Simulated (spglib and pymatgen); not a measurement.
Space group R-3, hexagonal axes (No. 148); a = b = 9.7349 Å, c = 9.8529 Å, α = β = 90.00°, γ = 120.00°

| atom | site | symmetry | x | y | z |
|---|---|---|---|---|---|
| Ni | 3a | -3. | 0.0000 | 0.0000 | 0.0000 |
| Ge | 3b | -3. | 0.0000 | 0.0000 | 0.5000 |
| H | 18f | 1 | 0.1762 | 0.0158 | 0.2164 |
| H | 18f | 1 | 0.0852 | 0.2854 | 0.1021 |
| O | 18f | 1 | 0.0002 | 0.1759 | 0.1179 |
| F | 18f | 1 | 0.1710 | 0.0434 | 0.3925 |

Primitive lattice vectors (Å):
```
 4.8675   2.8102   3.2843
-4.8675   2.8102   3.2843
 0.0000  -5.6204   3.2843
```

Q: Compute the reciprocal basis b1, b2, b3 (a_i·b_j = 2π δ_ij).

A: rows in 1/Å:
```
 0.6454   0.3726   0.6377
-0.6454   0.3726   0.6377
 0.0000  -0.7453   0.6377
```

Zone volume 0.9202 Å⁻³.

Q: How many irreducible k-points remain of a Γ-centred 7×7×7 mesh, with time reversal?

A: 60 of 343.

Coordinates from mp-1173402 of the Materials Project (computed, not measured). By spglib and pymatgen, symprec 0.01 Å.
